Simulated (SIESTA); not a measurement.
SIESTA 5.4.2, DFT, PBE, numerical atomic orbitals DZP, PseudoDojo PBE standard norm-conserving (rewritten from UPF to PSML): Si, long cell, atoms displaced (from the phase in space group 194, mp-165) (Si12), 12 atoms. Basis and mesh were picked for this test and aren't claimed converged.

```yaml
cell: 3.83, 3.83, 19.00 Å; 90, 90, 120°
distance_to_the_nearest_atom: 2.25 to 2.34 Å
task: scf
k mesh: 4×4×1
PAO.BasisSize: DZP
PAO.EnergyShift: 0.01 Ry
MeshCutoff: 300 Ry
ElectronicTemperature: 300 K
MaxSCFIterations: 200
SCF.DM.Tolerance: 0.0001
Diag.ParallelOverK: true
SolutionMethod: diagon (default)
Diag.Algorithm: Divide-and-Conquer (default)
SCF.H.Tolerance: 0.001 eV (default)
k-points: 11
basis_orbitals: 156
electrons: 48
real_space_mesh: 36×36×200
```

Settings of this run: SCF.Mixer.Method = linear, SCF.Mixer.Weight = 0.25, SCF.Mixer.History = 6, SCF.Mixer.Restart = 0, SCF.Mix = Hamiltonian; 2 ranks.

| iteration | FreeEng (eV) | dDmax | dHmax (eV) |
|---|---|---|---|
| 1 | -1379.065638 | 1.635838 | 1.135489 |
| 2 | -1379.078840 | 0.010769 | 1.158651 |
| 3 | -1379.063635 | 0.007979 | 1.426023 |
| 4 | -1378.988164 | 0.007420 | 2.076418 |
| 5 | -1378.822453 | 0.010253 | 3.035351 |
| 6 | -1376.650572 | 0.014655 | 8.254162 |
| 7 | -1352.250581 | 0.041252 | 27.862841 |
| 8 | 69.859678 | 0.321050 | 8.596411 |
| 9 | 11626.642030 | 10.332495 | 3.008652 |
| 10 | 12538.161128 | 11.419079 | 8.815792 |
| 11 | 3467.559328 | 11.419935 | 8.637941 |
| 12 | 3965.751351 | 4.540381 | 4.911588 |
| 13 | 13620.689265 | 15.310483 | 0.416228 |
| 14 | 13498.854660 | 15.358501 | 7.183099 |
| … | … | … | … |
| 101 | 14551.214112 | 68.504444 | 6.649747 |
| 102 | 14772.665679 | 53.195446 | 7.985727 |
| 103 | 15712.274261 | 66.340401 | 5.941894 |
| 104 | 13962.887523 | 66.414876 | 9.179967 |
| 105 | 16007.641092 | 81.797108 | 8.664772 |
| 106 | 13995.542752 | 81.792629 | 0.443707 |
| 107 | 15253.010297 | 54.659386 | 4.381829 |
| 108 | 15032.027434 | 54.633113 | 2.504456 |
| … | … | … | … |
| 193 | 15476.854605 | 59.354447 | 1.115405 |
| 194 | 14685.171908 | 59.308231 | 7.572429 |
| 195 | 14534.982050 | 49.589715 | 0.080684 |
| 196 | 15696.275958 | 67.918927 | 3.392780 |
| 197 | 14089.800206 | 68.016567 | 3.584257 |
| 198 | 16005.979023 | 77.456419 | 4.489853 |
| 199 | 14112.601594 | 77.419977 | 0.794896 |
| 200 | 15246.231935 | 47.241645 | 3.415288 |

It was not converged within MaxSCFIterations = 200.

Question: What should be changed so that self-consistency is reached?

Answer: One answer among several that fit: SCF.Mixer.Method = Broyden (9 SCF iterations), all else kept. Counts are of single runs.
